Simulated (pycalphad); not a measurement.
All values are pycalphad results on the COST 507 light-alloy database (1999) (1 atm), not direct measurements. These are 1990s assessments: newer ones move some temperatures and phases. Phase fractions are per mole of atoms.

**Question.** Compare equilibrium and Scheil-Gulliver solidification of Al-35.4Zn (at.%).

**Answer.** Both start at the liquidus, 823 K. In full equilibrium the last liquid goes at 727 K (range 96 K), and at 700 K the alloy holds fcc. With no diffusion in the solid (Scheil-Gulliver, steps of 2 K) the liquid lasts to an invariant point at 654 K (range 169 K), where the last 0.17 of it freezes; the solid then holds fcc 0.88, hcp (Zn) 0.12.

```
last step ahead of the change, T (K)  liquid left there  liquid composition there (at.%)  solids forming below it
------------------------------------  -----------------  -------------------------------  -----------------------
823                                                1.00                          35.4 Zn                      fcc
654                                                0.17                          88.3 Zn           fcc + hcp (Zn)
```
Solids once formed stay as they are in this model, so peritectic reactions do not proceed; the changes are located to one step.
